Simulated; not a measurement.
A set of cells, compared by their work function (top / bottom face where they differ).

Cell A: a slab of TiN (rock salt, Fm-3m) cut along (100), 21 atoms, square cell of 4.25 Å (18.0 Å²), symmetry P4mm within 0.02 Å, 10.0 Å thick under 15 Å of vacuum, in-plane vectors held at the crystal's; planes from bottom to top: Ti2N2 × 5 | H; added, foreign or displaced atoms, above the top plane: H bound to 1 N at 1.04 Å; partly filled levels (a metallic host or states in the gap) with PBE; spin state with PBE: no moments, k-point mesh 7×7×1.
```xyz
21
Lattice="4.2469 0.0000 0.0000 0.0000 4.2469 0.0000 0.0000 0.0000 25.5154" Properties=species:S:1:pos:R:3 pbc="T T T"
N      0.0000     2.1234     7.9078
Ti     0.0000     0.0000     8.0751
Ti     2.1234     2.1234     8.0751
N      2.1234     0.0000     7.8956
Ti     0.0000     2.1234    10.0831
N      0.0000     0.0000    10.0831
Ti     2.1234     0.0000    10.0686
N      2.1234     2.1234    10.0831
N      0.0000     2.1234    12.2151
Ti     0.0000     0.0000    12.2193
Ti     2.1234     2.1234    12.2193
N      2.1234     0.0000    12.2066
Ti     0.0000     2.1234    14.2531
N      0.0000     0.0000    14.3248
Ti     2.1234     0.0000    14.3409
N      2.1234     2.1234    14.3248
N      0.0000     2.1234    16.9004
Ti     0.0000     0.0000    16.3452
Ti     2.1234     2.1234    16.3452
N      2.1234     0.0000    16.5446
H      0.0000     2.1234    17.9421
```

Cell B: a slab of TiN (rock salt, Fm-3m) cut along (100), 11 atoms, square cell of 3.00 Å (9.0 Å²), symmetry P4mm within 0.02 Å, 10.0 Å thick under 16 Å of vacuum, in-plane vectors held at the crystal's; planes from bottom to top: TiN × 4 | Ti | N | H; added, foreign or displaced atoms, above the top plane: H bound to 1 N at 1.05 Å; partly filled levels (a metallic host or states in the gap) with PBE; spin state with PBE: run without spin, k-point mesh 10×10×1.
```yaml
crystal:
  lattice:
    - [3.00299, 0.00000, 0.00000]
    - [0.00000, 3.00299, 0.00000]
    - [0.00000, 0.00000, 25.51540]
  atoms:
    - { symbol: Ti, position: [0.00000, 0.00000, 0.31570] }
    - { symbol: N, position: [0.50000, 0.50000, 0.30869] }
    - { symbol: N, position: [0.00000, 0.00000, 0.39470] }
    - { symbol: Ti, position: [0.50000, 0.50000, 0.39366] }
    - { symbol: Ti, position: [0.00000, 0.00000, 0.47823] }
    - { symbol: N, position: [0.50000, 0.50000, 0.47807] }
    - { symbol: N, position: [0.00000, 0.00000, 0.56037] }
    - { symbol: Ti, position: [0.50000, 0.50000, 0.55940] }
    - { symbol: Ti, position: [0.00000, 0.00000, 0.63924] }
    - { symbol: N, position: [0.50000, 0.50000, 0.65859] }
    - { symbol: H, position: [0.50000, 0.50000, 0.69961] }
```

All numbers come from an electronic-structure code, plane waves with PAW, its PAW set soft_1, cutoff 420 eV, 500 eV for r2SCAN. The structures are at rest with PBE, within the held lattices; other levels are single points on them. Neutral cells; Fermi-Dirac smearing of at most 0.05 eV in the solids, energies taken to zero width. The lattices are those relaxed with PBE, so at other levels the solids can be strained, which adds to the spread. Larger cells are relaxed from a start prepared with the learned potential CHGNet till forces fall under 0.03 eV/Å, which some starts already meet. The structures are the rest points that the relaxations reached, not proven lowest. No correction for cell size. A dispersion term ran beside these levels; it doesn't touch the electrons. Vacuum level less Fermi level; the slabs are metallic.

Predict the work function (top / bottom face where they differ) (eV) of each cell with r2SCAN.


```tsv
system	r2SCAN
A	1.94 / 2.80
B	2.01 / 2.82
```

With r2SCAN the top face's value of B exceeds that of A by 0.07 eV.

Does the picture change with the functional?


```json
[
 {"system": "A", "PBE": "2.07 / 2.88"},
 {"system": "B", "PBE": "2.07 / 2.91"}
]
```

With PBE the top face's value differs by no more than 0 eV between the cells.
